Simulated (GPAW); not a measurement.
**How SrAl2Pt3 absorbs and reflects light**

Aim: the dielectric function of SrAl2Pt3, and the optical constants that follow from it. The cell comes from an older database entry, whose edges can differ from later determinations, mostly by under a per cent.

Calculated with GPAW 26.7.0; DFT, PBE, plane-wave PAW (GPAW data sets), scalar-relativistic, RPA, optical limit.

### Step 1. The structure

Symmetry: P6/mmm, No. 191, hexagonal system. Conventional cell: a = 5.663 Å, b = 5.663 Å, c = 3.894 Å, α = 90.00°, β = 90.00°, γ = 120.00°. Nearest to Pt lie 4 Al at 2.54 Å and 4 Pt at 2.83 Å and 4 Sr at 3.44 Å. Sr has 6 Al at 3.27 Å and 12 Pt at 3.44 Å nearest. Nearest to Al lie 6 Pt at 2.54 Å and 3 Al at 3.27 Å and 3 Sr at 3.27 Å. Farther neighbours are not listed.

Coordinates:

```
Pt Sr Al
1.0
     5.66290    0.00000    0.00000
    -2.83145    4.90422    0.00000
     0.00000    0.00000    3.89390
Pt Sr Al
3 1 2
Cartesian
  -1.4157 2.4521 1.9469
  1.4157 2.4521 1.9469
  2.8314 0.0000 1.9469
  0.0000 0.0000 0.0000
  0.0000 3.2695 0.0000
  2.8315 1.6347 0.0000
```

### Step 2. Ground state

First the ground state: is it a metal or has it a gap?

This step: DFT, PBE, plane-wave PAW (GPAW data sets), scalar-relativistic, ground state (GPAW 26.7.0).

gs.py

```python
from ase import Atoms
from ase.dft.bandgap import bandgap
from gpaw import GPAW, PW, FermiDirac

atoms = Atoms(['Pt', 'Pt', 'Pt', 'Sr', 'Al', 'Al'],
              cell=[[5.662900000000, 0.000000000000, 0.000000000000],
                    [-2.831450000000, 4.904215259100, 0.000000000000],
                    [0.000000000000, 0.000000000000, 3.893900000000]],
              scaled_positions=[[0.000000000000, 0.500000000000, 0.500000000000],
                                [0.500000000000, 0.500000000000, 0.500000000000],
                                [0.500000000000, 0.000000000000, 0.500000000000],
                                [0.000000000000, 0.000000000000, 0.000000000000],
                                [0.333333333300, 0.666666666700, 0.000000000000],
                                [0.666666666700, 0.333333333300, 0.000000000000]],
              pbc=[True, True, True])
atoms.calc = GPAW(mode=PW(500), xc='PBE', kpts={'size': (6, 6, 6), 'gamma': True},
                  occupations=FermiDirac(0.05), maxiter=150, txt='gs.txt')
print('energy (eV)', atoms.get_potential_energy())
print('Fermi level (eV)', atoms.calc.get_fermi_level())
print('valence electrons', atoms.calc.get_number_of_electrons())
print('gap (eV)', bandgap(atoms.calc, output=None)[0])
print('direct gap (eV)', bandgap(atoms.calc, direct=True, output=None)[0])
atoms.calc.write('gs.gpw')
```

The run is started by

```
OMP_NUM_THREADS=1 python gs.py
```

Numbers of over 12 decimals in the logs are rounded to 6 here.

Output:

```text
__  _  _
 | _ |_)|_||  |
 |__||  | ||/\| - 26.7.0

Versions:
  Python: 3.12.14
  ASE:    3.29.0
  Numpy:  2.5.5
  Scipy:  1.18.1
  Libxc:  7.0.0

Input parameters:
  mode=PW(ecut=500.0),
  kpts=MonkhorstPack(size=(6, 6, 6), gamma=True),
  maxiter=150,
  occupations=Occupations(name='fermi-dirac', width=0.05, fixmagmom=False),
  xc=XC(name='PBE')

Diagonalizing LCAO Hamiltonian
Converting LCAO to pw mode

        Pt     Pt
                 Pt
            Al
                  Al
          Sr

Atoms  # Å, Bohr magnetons
|   | symbol |         x |        y |        z |    initial magnetic moments |
| 0 |     Pt | -1.415725 | 2.452108 | 1.946950 | ( 0.0000,  0.0000,  0.0000) |
| 1 |     Pt |  1.415725 | 2.452108 | 1.946950 | ( 0.0000,  0.0000,  0.0000) |
| 2 |     Pt |  2.831450 | 0.000000 | 1.946950 | ( 0.0000,  0.0000,  0.0000) |
| 3 |     Sr |  0.000000 | 0.000000 | 0.000000 | ( 0.0000,  0.0000,  0.0000) |
| 4 |     Al | -0.000000 | 3.269477 | 0.000000 | ( 0.0000,  0.0000,  0.0000) |
| 5 |     Al |  2.831450 | 1.634738 | 0.000000 | ( 0.0000,  0.0000,  0.0000) |

Unit cell  # Å
| periodic |         x |        y |        z |  lengths |     angles |
|      yes |  5.662900 | 0.000000 | 0.000000 | 5.662900 |  90.000000 |
|      yes | -2.831450 | 4.904215 | 0.000000 | 5.662900 |  90.000000 |
|      yes |  0.000000 | 0.000000 | 3.893900 | 3.893900 | 120.000000 |

Number of symmetries: 24
Symmetry operations  # r_c * U_cc + t_c -> r_c
|    | kind |            matrix            |
|  0 |  σ   |  1, 1, 0,  0,-1, 0,  0, 0, 1 |
|  1 |  C2  |  1, 1, 0,  0,-1, 0,  0, 0,-1 |
|  2 |  C6  |  1, 1, 0, -1, 0, 0,  0, 0, 1 |
|  3 |  S6  |  1, 1, 0, -1, 0, 0,  0, 0,-1 |
|  4 |  E   |  1, 0, 0,  0, 1, 0,  0, 0, 1 |
|  5 |  σ   |  1, 0, 0,  0, 1, 0,  0, 0,-1 |
|  6 |  σ   |  1, 0, 0, -1,-1, 0,  0, 0, 1 |
|  7 |  C2  |  1, 0, 0, -1,-1, 0,  0, 0,-1 |
|  8 |  σ   |  0, 1, 0,  1, 0, 0,  0, 0, 1 |
|  9 |  C2  |  0, 1, 0,  1, 0, 0,  0, 0,-1 |
| 10 |  C3  |  0, 1, 0, -1,-1, 0,  0, 0, 1 |
| 11 |  S3  |  0, 1, 0, -1,-1, 0,  0, 0,-1 |
| 12 |  C6  |  0,-1, 0,  1, 1, 0,  0, 0, 1 |
| 13 |  S6  |  0,-1, 0,  1, 1, 0,  0, 0,-1 |
| 14 |  σ   |  0,-1, 0, -1, 0, 0,  0, 0, 1 |
| 15 |  C2  |  0,-1, 0, -1, 0, 0,  0, 0,-1 |
| 16 |  σ   | -1, 0, 0,  1, 1, 0,  0, 0, 1 |
| 17 |  C2  | -1, 0, 0,  1, 1, 0,  0, 0,-1 |
| 18 |  C2  | -1, 0, 0,  0,-1, 0,  0, 0, 1 |
| 19 |  i   | -1, 0, 0,  0,-1, 0,  0, 0,-1 |
| 20 |  C3  | -1,-1, 0,  1, 0, 0,  0, 0, 1 |
| 21 |  S3  | -1,-1, 0,  1, 0, 0,  0, 0,-1 |
| 22 |  σ   | -1,-1, 0,  0, 1, 0,  0, 0, 1 |
| 23 |  C2  | -1,-1, 0,  0, 1, 0,  0, 0,-1 |

BZ-sampling:
  Number of BZ points: 216
  Number of IBZ points: 28

  Monkhorst-Pack size: [6, 6, 6]
  Monkhorst-Pack shift: [0.083333, 0.083333, 0.083333]

K-points  # in reciprocal-cell coordinates
|     |                                coordinates |     weight |
|   0 | (  0.00000000,   0.00000000,   0.00000000) | 0.00462963 |
|   1 | (  0.00000000,   0.00000000,   0.16666667) | 0.00925926 |
|   2 | (  0.00000000,   0.00000000,   0.33333333) | 0.00925926 |
|   3 | (  0.00000000,   0.00000000,   0.50000000) | 0.00462963 |
|   4 | (  0.16666667,   0.00000000,   0.00000000) | 0.02777778 |
|   5 | (  0.16666667,   0.00000000,   0.16666667) | 0.05555556 |
|   6 | (  0.16666667,   0.00000000,   0.33333333) | 0.05555556 |
|   7 | (  0.16666667,   0.00000000,   0.50000000) | 0.02777778 |
|   8 | (  0.33333333,  -0.16666667,   0.00000000) | 0.02777778 |
|   9 | (  0.33333333,  -0.16666667,   0.16666667) | 0.05555556 |
| ... |                                            |            |
|  27 | (  0.50000000,   0.50000000,   0.50000000) | 0.01388889 |

Plane wave coefficients: 2764
Cutoff: 500.0 eV

Spin-components: 1 (collinear spins)
Bands:           43
Projectors:      33
Spin-degeneracy: 2
Datatype:        complex128

Parallelization:
  kpt:    1
  domain: 1
  band:   1

Density:
  Valence electrons: 64.0
  Components: 1
  Grid points: [30 30 21]
  Charge: 0.0  # |e|

Potential:
  Grid points: [30 30 21]

species:
  Pt:
    name:    Platinum
    id:
    Z:       78.0
    valence: 16
    core:    62
    charge:  0.0  # [|e|]
    compensation charges:
      type: gauss
      rc: 0.41  # [Å]
      lmax: 2
    cutoffs:
      filter: 2.26  # [Å]
      core: 2.26  # [Å]
    projectors
    | kind |    occ | energy [eV] | rcut [Å] |
    |   6s |  1.000 |      -5.628 |    1.307 |
    |   5p |  6.000 |     -56.051 |    1.371 |
    |   6p |  0.000 |      -0.845 |    1.371 |
    |   5d |  9.000 |      -6.153 |    1.307 |
    |    s |        |      21.583 |    1.307 |
    |    d |        |      21.058 |    1.307 |

    Using partial waves for Pt as LCAO basis

  Sr:
    name:    Strontium
    id:
    Z:       38.0
    valence: 10
    core:    28
    charge:  0.0  # [|e|]
    compensation charges:
      type: gauss
      rc: 0.40  # [Å]
      lmax: 2
    cutoffs:
      filter: 2.39  # [Å]
      core: 1.85  # [Å]
    projectors
    | kind |    occ | energy [eV] | rcut [Å] |
    |   4s |  2.000 |     -40.883 |    1.291 |
    |   5s |  2.000 |      -3.525 |    1.291 |
    |   4p |  6.000 |     -22.826 |    1.291 |
    |    p |        |       4.386 |    1.291 |
    |    d |        |       0.000 |    1.254 |

    Using partial waves for Sr as LCAO basis

  Al:
    name:    Aluminium
    id:
    Z:       13.0
    valence: 3
    core:    10
    charge:  0.0  # [|e|]
    compensation charges:
      type: gauss
      rc: 0.34  # [Å]
      lmax: 2
    cutoffs:
      filter: 1.91  # [Å]
      core: 2.36  # [Å]
    projectors
    | kind |    occ | energy [eV] | rcut [Å] |
    |   3s |  2.000 |      -7.753 |    1.085 |
    |   3p |  1.000 |      -2.712 |    1.085 |
    |    s |        |      19.459 |    1.085 |
    |    p |        |      24.499 |    1.085 |
    |    d |        |       0.000 |    1.085 |

    Using partial waves for Al as LCAO basis

Reference energy: -1600829.704840  # eV

eigensolver:
  PPCG
  Converge bands: occupied
  niter=2

density mixing:
  MSR1-Mixer
  Pratt-step length: 0.05
  Maximum mixing coefficient: 0.75
  Old densities: 10
  SVD Regularization: 0.005
  Good broyden scale: 1.0
  Trust region scale: 1.0
  Backstep threshold: 4.0
  History deletion threshold: 6.0
  Fourier metric: weight=20.0, sigma=0.015

occupation numbers:
  Fermi-Dirac:
    width: 0.0500  # eV

poisson solver:
  ecut: 4000.0  # eV

xc functional:
  name: PBE with 2 nearest neighbor stencil

convergence criteria:
- Maximum [total energy] change in last 3 cyles: 0.0005 eV / valence electron
- Maximum integral of absolute [dens]ity change: 0.0001 electrons / valence electron
- Maximum integral of absolute [eigenst]ate change: 4e-08 eV^2 / valence electron
maximum number of iterations: 150

SCF iterations
|iter     |      energy | eigst |  dens |
|iter:   1||  -36.509825 | +0.47 |       |
|iter:   2||  -36.181639 | -1.40 | -1.10 |
|iter:   3||  -43.918280 | -0.08 | -1.12 |
|iter:   4||  -34.570339 | -0.64 | -0.92 |
|iter:   5||  -34.350563 | -1.46 | -1.65 |
|iter:   6||  -34.332223 | -2.55 | -2.09 |
|iter:   7||  -34.330962c| -3.61 | -2.52 |
|iter:   8||  -34.331178c| -4.49 | -3.22 |
|iter:   9||  -34.331219c| -5.53 | -3.86 |
|iter:  10||  -34.331221c| -6.58 | -4.63c|
|iter:  11||  -34.331221c| -7.49c| -5.10c|

Converged in 11 steps
SCF loop duration: 130.786 s (11.890 s/step)
Energy contributions relative to reference atoms: (reference = -1600829.704840)

Energy contributions:
  Kinetic:          -1.291641
  Coulomb:           1.628217
  Zero:             -1.720485
  External:          0.000000
  Xc:              -32.938027
  Entropy:          -0.018570
  Spinorbit:         0.000000
  ----------------------------
  Free energy:     -34.340506
  Extrapolated:    -34.331221

dipole moment: (-20.822667, -36.065918, -28.597744)  # |e|*Ang

Fermi level: 9.085
Eigenvalues  # (at kpt = [0.000, 0.000, 0.000])
| band index |      eig [eV] | occ [0-2] |
|          0 |       -44.111 |     2.000 |
|        ... |               |           |
|         24 |         6.790 |     2.000 |
|         25 |         6.790 |     2.000 |
|         26 |         7.025 |     2.000 |
|         27 |         7.055 |     2.000 |
|         28 |         7.055 |     2.000 |
|         29 |         8.836 |     1.986 |
|         30 |         8.979 |     1.788 |
|         31 |         8.979 |     1.788 |
|         32 |         9.516 |     0.000 |
|         33 |        10.560 |     0.000 |
|         34 |        10.560 |     0.000 |
|         35 |        11.911 |     0.000 |
|         36 |        15.556 |     0.000 |
|         37 |        15.662 |     0.000 |
|         38 |        15.810 |     0.000 |
|         39 |        15.810 |     0.000 |
|        ... |               |           |
|         42 |        17.418 |     0.000 |

No gap
No difference between direct/indirect transitions

--- standard output ---
energy (eV) -34.331221
Fermi level (eV) 9.085364687377
valence electrons 64.0
gap (eV) 0.0
direct gap (eV) 0.0
```

Elapsed: 2.3 min, on 1 thread of Arm Neoverse N1, shared host; peak memory 0.23 GiB.

Numbers from this step:

* energy: -34.33 eV
* Fermi energy: 9.085 eV
* electrons: 64

There are states at the Fermi level within the smearing, so the occupations stay smeared and the carriers get a Drude term.

### Step 3. Bands for the response

The response needs many more empty bands than the density does.

This step: DFT, PBE, plane-wave PAW (GPAW data sets), scalar-relativistic, bands at fixed density (GPAW 26.7.0).

nscf.py

```python
from ase.dft.bandgap import bandgap
from gpaw import GPAW, FermiDirac

calc = GPAW('gs.gpw').fixed_density(kpts={'size': (9, 9, 11), 'gamma': True}, nbands=87, convergence={'bands': 81},
                                    occupations=FermiDirac(0.05), txt='nscf.txt')
print('gap (eV)', bandgap(calc, output=None)[0])
print('direct gap (eV)', bandgap(calc, direct=True, output=None)[0])
print('top band over the Fermi level (eV)', min(calc.get_eigenvalues(kpt=k)[80] for k in range(len(calc.get_ibz_k_points()))) - calc.get_fermi_level())
calc.write('full.gpw', mode='all')
```

The run is started by

```
OMP_NUM_THREADS=1 python nscf.py
```

Output:

```text
Diagonalizing LCAO Hamiltonian
Converting LCAO to pw mode
convergence criteria:
- Maximum integral of absolute [eigenst]ate change: 4e-08 eV^2 / valence electron
maximum number of iterations: 150

SCF iterations
|iter     |      energy | eigst |  dens |
|iter:   1||             | +3.26 |       |
|iter:   2||             | +1.97 |       |
|iter:   3||             | +1.06 |       |
|iter:   4||             | +0.13 |       |
|iter:   5||             | -0.61 |       |
|iter:   6||             | -1.30 |       |
|iter:   7||             | -1.84 |       |
|iter:   8||             | -2.41 |       |
|iter:   9||             | -2.94 |       |
|iter:  10||             | -3.49 |       |
|iter:  11||             | -4.02 |       |
|iter:  12||             | -4.55 |       |
|iter:  13||             | -5.07 |       |
|iter:  14||             | -5.63 |       |
|iter:  15||             | -6.15 |       |
|iter:  16||             | -6.71 |       |
|iter:  17||             | -7.19 |       |
|iter:  18||             | -7.57c|       |
SCF steps: 18
  __  _  _
 | _ |_)|_||  |
 |__||  | ||/\| - 26.7.0

Versions:
  Python: 3.12.14
  ASE:    3.29.0
  Numpy:  2.5.5
  Scipy:  1.18.1
  Libxc:  7.0.0

Input parameters:
  mode=PW(ecut=500.0),
  convergence={'bands': 81},
  gpts=array([30, 30, 21]),
  kpts=MonkhorstPack(size=(9, 9, 11), gamma=True),
  maxiter=150,
  nbands=87,
  occupations=Occupations(name='fermi-dirac', width=0.05, fixmagmom=False),
  parallel={},
  xc=XC(name='PBE')

--- standard output ---
gap (eV) 0.0
direct gap (eV) 0.0
top band over the Fermi level (eV) 26.000177
```

Elapsed: 17 min, on 1 thread; peak memory 0.52 GiB.

[end of part 1 of 2]

[Machine, clock and banner lines and Python warnings are left out of the logs.]

[Logs are printed without paths, hosts, clocks, repeated set-up lines and the standing remarks that a program may print on its own settings, such as how far it seeks lower states.]

[Hosts, paths, dates, database ids (printed as entryN), source tags and the programs' standing remarks are cut or masked in the printed files.]
